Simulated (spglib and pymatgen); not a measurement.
Space group Ima2 (No. 46); a = 7.375 Å, b = 11.424 Å, c = 6.633 Å, α = β = γ = 90.00°

| atom | site | symmetry | x | y | z |
|---|---|---|---|---|---|
| Hf | 4b | m.. | 0.2500 | 0.6973 | 0.2947 |
| Hf | 4b | m.. | 0.2500 | 0.2794 | 0.2713 |
| Hf | 4b | m.. | 0.2500 | 0.0033 | 0.4165 |
| Si | 8c | 1 | 0.5065 | 0.1675 | 0.4952 |
| Si | 4b | m.. | 0.2500 | 0.0259 | 0.0063 |
| Os | 8c | 1 | 0.5276 | 0.1247 | 0.1217 |
| Os | 4a | ..2 | 0.0000 | 0.0000 | 0.7495 |

Question: Which reflections appear in the electron diffraction pattern down [111]?

Answer: one of each Friedel pair, out to 0.56 1/Å (kinematic intensities, thin crystal, no double diffraction; above 0.5 % of the strongest):

```tsv
hkl	g (1/Å)	d (Å)	I (%)
0 1 -1	0.174	5.737	1.0
1 -2 1	0.268	3.733	0.7
2 -1 -1	0.322	3.102	7.8
2 -2 0	0.323	3.098	8.2
0 2 -2	0.349	2.868	8.2
2 0 -2	0.406	2.466	87
2 -3 1	0.406	2.460	100
1 -3 2	0.422	2.369	2.7
3 -2 -1	0.468	2.138	7.2
3 -3 0	0.484	2.065	2.2
1 2 -3	0.504	1.986	2.6
3 -1 -2	0.514	1.946	4.2
0 3 -3	0.523	1.912	34
2 1 -3	0.535	1.871	9.1
2 -4 2	0.536	1.866	9.9
3 -4 1	0.558	1.794	0.8
```

The structure is the DFT-relaxed one (GGA, GGA+U or r2SCAN) of Materials Project entry mp-1189249. Worked out with spglib and pymatgen to 0.01 Å.
